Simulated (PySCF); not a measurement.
PySCF input (PW6B95/def2-TZVPD):

```python
from pyscf import gto, scf, dft

mol = gto.M(
    atom='''
    N     0.00000000    0.00000000    0.00000000
    O     0.00000000    0.00000000    1.11537460
    O    -0.00000000   -0.00000000   -1.11537460
    ''',
    basis='def2-tzvpd',
    charge=1,
    spin=0,
    verbose=4,
)

mf = dft.RKS(mol, xc='pw6b95').density_fit(auxbasis='def2-universal-jkfit')
mf.grids.level = 3
mf.conv_tol = 1e-9
mf.max_cycle = 100
mf.max_memory = 1500
mf.kernel()
if not mf.converged:
    mf = mf.newton()
    mf.kernel(mf.make_rdm1())
mf.analyze()
```

End of the output:

```
Extra cycle  E= -205.040009728739  delta_E= -2.84e-13  |g|= 1.62e-06  |ddm|= 2.15e-06
converged SCF energy = -205.040009728739
**** SCF Summaries ****
Total Energy =                        -205.040009728739193
Nuclear Repulsion Energy =              68.319216138219389
One-electron Energy =                 -406.391692902303191
Two-electron Energy =                  133.032467035344609
Two-electron Coulomb Energy =          156.906156297740097
DFT Exchange-Correlation Energy =      -23.873689262395484
HOMO-LUMO gap [eV] =                    10.467156036867086
**** MO energy ****
MO #1   energy= -19.8237265711727  occ= 2
MO #2   energy= -19.8237223187322  occ= 2
MO #3   energy= -15.1366358392997  occ= 2
MO #4   energy= -1.75290058601221  occ= 2
MO #5   energy= -1.64229187402054  occ= 2
MO #6   energy= -1.03711345444714  occ= 2
MO #7   energy= -1.00970042945925  occ= 2
MO #8   energy= -1.00970042945925  occ= 2
MO #9   energy= -0.9687730431621   occ= 2
MO #10  energy= -0.78192310709305  occ= 2
MO #11  energy= -0.781923107092999 occ= 2
MO #12  energy= -0.397262214436746 occ= 0
MO #13  energy= -0.397262214436738 occ= 0
MO #14  energy= -0.267293098615006 occ= 0
MO #15  energy= -0.122910832350349 occ= 0
MO #16  energy= -0.122910832350261 occ= 0
MO #17  energy= -0.108384380023113 occ= 0
MO #18  energy= -0.105080011768468 occ= 0
MO #19  energy= -0.0666655415716697 occ= 0
MO #20  energy= -0.0456650759632645 occ= 0
MO #21  energy= -0.0456650759632429 occ= 0
MO #22  energy= 0.00132958192211885 occ= 0
MO #23  energy= 0.00133071329261768 occ= 0
MO #24  energy= 0.0282061913831217 occ= 0
MO #25  energy= 0.0907010710898959 occ= 0
MO #26  energy= 0.15691774393352   occ= 0
MO #27  energy= 0.162144661076518  occ= 0
MO #28  energy= 0.174885521460815  occ= 0
MO #29  energy= 0.174885521460827  occ= 0
MO #30  energy= 0.182396573279215  occ= 0
MO #31  energy= 0.182397025252705  occ= 0
MO #32  energy= 0.193912187628897  occ= 0
MO #33  energy= 0.193912187629011  occ= 0
MO #34  energy= 0.210929181444217  occ= 0
MO #35  energy= 0.210929181444307  occ= 0
MO #36  energy= 0.334396212817785  occ= 0
MO #37  energy= 0.33439621281781   occ= 0
MO #38  energy= 0.368143718670193  occ= 0
MO #39  energy= 0.369232227745861  occ= 0
MO #40  energy= 0.369640277702081  occ= 0
MO #41  energy= 0.36964100753498   occ= 0
MO #42  energy= 0.465232815925523  occ= 0
MO #43  energy= 0.475229315597077  occ= 0
MO #44  energy= 0.664334169004485  occ= 0
MO #45  energy= 0.692089573527115  occ= 0
MO #46  energy= 0.704322207232196  occ= 0
MO #47  energy= 0.704322207232251  occ= 0
MO #48  energy= 0.768467441633527  occ= 0
MO #49  energy= 0.768467795685566  occ= 0
MO #50  energy= 0.771937003970741  occ= 0
MO #51  energy= 0.771937003971011  occ= 0
MO #52  energy= 0.964301769170142  occ= 0
MO #53  energy= 0.987921714019397  occ= 0
MO #54  energy= 0.987921714019422  occ= 0
MO #55  energy= 1.13818947034922   occ= 0
MO #56  energy= 1.2971682547242    occ= 0
MO #57  energy= 1.29716854269605   occ= 0
MO #58  energy= 1.52881697346993   occ= 0
MO #59  energy= 1.52881697346994   occ= 0
MO #60  energy= 1.53990007400214   occ= 0
MO #61  energy= 1.5399001875608    occ= 0
MO #62  energy= 1.77033739849623   occ= 0
MO #63  energy= 1.77033739849629   occ= 0
MO #64  energy= 1.87276082557971   occ= 0
MO #65  energy= 1.9635561895686    occ= 0
MO #66  energy= 1.99474728769647   occ= 0
MO #67  energy= 2.10651202885555   occ= 0
MO #68  energy= 2.27623466585112   occ= 0
MO #69  energy= 2.27623466585124   occ= 0
MO #70  energy= 2.60979443966599   occ= 0
MO #71  energy= 2.60979443966604   occ= 0
MO #72  energy= 2.85428688160833   occ= 0
MO #73  energy= 3.01579550167974   occ= 0
MO #74  energy= 3.04064464438984   occ= 0
MO #75  energy= 3.04064464438985   occ= 0
MO #76  energy= 3.18663662009521   occ= 0
MO #77  energy= 3.30469900917351   occ= 0
MO #78  energy= 3.30469900917352   occ= 0
MO #79  energy= 3.34933126500229   occ= 0
MO #80  energy= 3.34933376486083   occ= 0
MO #81  energy= 3.82050560416947   occ= 0
MO #82  energy= 3.82050560416957   occ= 0
MO #83  energy= 4.02899329945933   occ= 0
MO #84  energy= 4.02899384404842   occ= 0
MO #85  energy= 4.03559193860427   occ= 0
MO #86  energy= 4.09676777458866   occ= 0
MO #87  energy= 4.09676777458866   occ= 0
MO #88  energy= 4.10037725839771   occ= 0
MO #89  energy= 4.67835715266432   occ= 0
MO #90  energy= 4.67835715266436   occ= 0
MO #91  energy= 4.76632654488461   occ= 0
MO #92  energy= 4.76632654488461   occ= 0
MO #93  energy= 4.8638752278415    occ= 0
MO #94  energy= 4.86387734985316   occ= 0
MO #95  energy= 5.21592817387993   occ= 0
MO #96  energy= 5.48981786323358   occ= 0
MO #97  energy= 5.63504135824339   occ= 0
MO #98  energy= 5.63504225462789   occ= 0
MO #99  energy= 5.83164642336939   occ= 0
MO #100 energy= 5.86817021391678   occ= 0
MO #101 energy= 5.8681702139168    occ= 0
MO #102 energy= 5.96265971366591   occ= 0
MO #103 energy= 5.96266205963067   occ= 0
MO #104 energy= 5.98345325850865   occ= 0
MO #105 energy= 5.98345757044057   occ= 0
MO #106 energy= 6.08649394612379   occ= 0
MO #107 energy= 6.08649394612383   occ= 0
MO #108 energy= 6.62162659954181   occ= 0
MO #109 energy= 6.85006393344979   occ= 0
MO #110 energy= 6.85006393344982   occ= 0
MO #111 energy= 7.39587587897705   occ= 0
MO #112 energy= 7.39587587897707   occ= 0
MO #113 energy= 7.43748931827992   occ= 0
MO #114 energy= 8.65183517353339   occ= 0
MO #115 energy= 32.7446483350112   occ= 0
MO #116 energy= 43.9712253773051   occ= 0
MO #117 energy= 45.0916299697229   occ= 0
 ** Mulliken pop on meta-lowdin orthogonal AOs  **
 ** Mulliken pop  **
pop of  0 N 1s            1.99994
pop of  0 N 2s            0.94678
pop of  0 N 3s            0.02171
pop of  0 N 4s            0.00078
pop of  0 N 5s            0.00105
pop of  0 N 6s            0.00020
pop of  0 N 2px           1.04836
pop of  0 N 2py           1.04836
pop of  0 N 2pz           1.00833
pop of  0 N 3px           0.01283
pop of  0 N 3py           0.01283
pop of  0 N 3pz           0.01374
pop of  0 N 4px           0.00124
pop of  0 N 4py           0.00124
pop of  0 N 4pz           0.00083
pop of  0 N 3dxy          0.00000
pop of  0 N 3dyz          0.00728
pop of  0 N 3dz^2         0.00558
pop of  0 N 3dxz          0.00728
pop of  0 N 3dx2-y2       0.00000
pop of  0 N 4dxy          0.00000
pop of  0 N 4dyz          0.00153
pop of  0 N 4dz^2         0.00033
pop of  0 N 4dxz          0.00153
pop of  0 N 4dx2-y2       0.00000
pop of  0 N 5dxy          0.00000
pop of  0 N 5dyz          0.00267
pop of  0 N 5dz^2         0.00087
pop of  0 N 5dxz          0.00267
pop of  0 N 5dx2-y2       0.00000
pop of  0 N 4f-3          0.00000
pop of  0 N 4f-2          0.00000
pop of  0 N 4f-1          0.00257
pop of  0 N 4f+0          0.00616
pop of  0 N 4f+1          0.00257
pop of  0 N 4f+2          0.00000
pop of  0 N 4f+3          0.00000
pop of  1 O 1s            1.99996
pop of  1 O 2s            1.70785
pop of  1 O 3s            0.00845
pop of  1 O 4s            0.00177
pop of  1 O 5s            0.00176
pop of  1 O 6s            0.00042
pop of  1 O 2px           1.44156
pop of  1 O 2py           1.44156
pop of  1 O 2pz           1.24663
pop of  1 O 3px           0.01202
pop of  1 O 3py           0.01202
pop of  1 O 3pz           0.00954
pop of  1 O 4px           0.00014
pop of  1 O 4py           0.00014
pop of  1 O 4pz           0.00265
pop of  1 O 5px           0.00002
pop of  1 O 5py           0.00002
pop of  1 O 5pz           0.00015
pop of  1 O 3dxy          0.00000
pop of  1 O 3dyz          0.00645
pop of  1 O 3dz^2         0.01379
pop of  1 O 3dxz          0.00645
pop of  1 O 3dx2-y2       0.00000
pop of  1 O 4dxy          0.00000
pop of  1 O 4dyz          0.00056
pop of  1 O 4dz^2         0.00184
pop of  1 O 4dxz          0.00056
pop of  1 O 4dx2-y2       0.00000
pop of  1 O 5dxy          0.00000
pop of  1 O 5dyz          0.00057
pop of  1 O 5dz^2         0.00099
pop of  1 O 5dxz          0.00057
pop of  1 O 5dx2-y2       0.00000
pop of  1 O 4f-3          0.00000
pop of  1 O 4f-2          0.00000
pop of  1 O 4f-1          0.00045
pop of  1 O 4f+0          0.00105
pop of  1 O 4f+1          0.00045
pop of  1 O 4f+2          0.00000
pop of  1 O 4f+3          0.00000
pop of  2 O 1s            1.99996
pop of  2 O 2s            1.70785
pop of  2 O 3s            0.00845
pop of  2 O 4s            0.00177
pop of  2 O 5s            0.00176
pop of  2 O 6s            0.00042
pop of  2 O 2px           1.44156
pop of  2 O 2py           1.44156
pop of  2 O 2pz           1.24663
pop of  2 O 3px           0.01202
pop of  2 O 3py           0.01202
pop of  2 O 3pz           0.00954
pop of  2 O 4px           0.00014
pop of  2 O 4py           0.00014
pop of  2 O 4pz           0.00265
pop of  2 O 5px           0.00002
pop of  2 O 5py           0.00002
pop of  2 O 5pz           0.00015
pop of  2 O 3dxy          0.00000
pop of  2 O 3dyz          0.00645
pop of  2 O 3dz^2         0.01379
pop of  2 O 3dxz          0.00645
pop of  2 O 3dx2-y2       0.00000
pop of  2 O 4dxy          0.00000
pop of  2 O 4dyz          0.00056
pop of  2 O 4dz^2         0.00184
pop of  2 O 4dxz          0.00056
pop of  2 O 4dx2-y2       0.00000
pop of  2 O 5dxy          0.00000
pop of  2 O 5dyz          0.00057
pop of  2 O 5dz^2         0.00099
pop of  2 O 5dxz          0.00057
pop of  2 O 5dx2-y2       0.00000
pop of  2 O 4f-3          0.00000
pop of  2 O 4f-2          0.00000
pop of  2 O 4f-1          0.00045
pop of  2 O 4f+0          0.00105
pop of  2 O 4f+1          0.00045
pop of  2 O 4f+2          0.00000
pop of  2 O 4f+3          0.00000
 ** Mulliken atomic charges  **
charge of    0N =      0.84075
charge of    1O =      0.07963
charge of    2O =      0.07963

WARN: System has nonzero charge 1; the dipole moment is origin-dependent.
Location of origin: [0. 0. 0.]

Dipole moment(X, Y, Z, Debye):  0.00000, -0.00000,  0.00000
```

It need not be the lowest isomer of its formula.
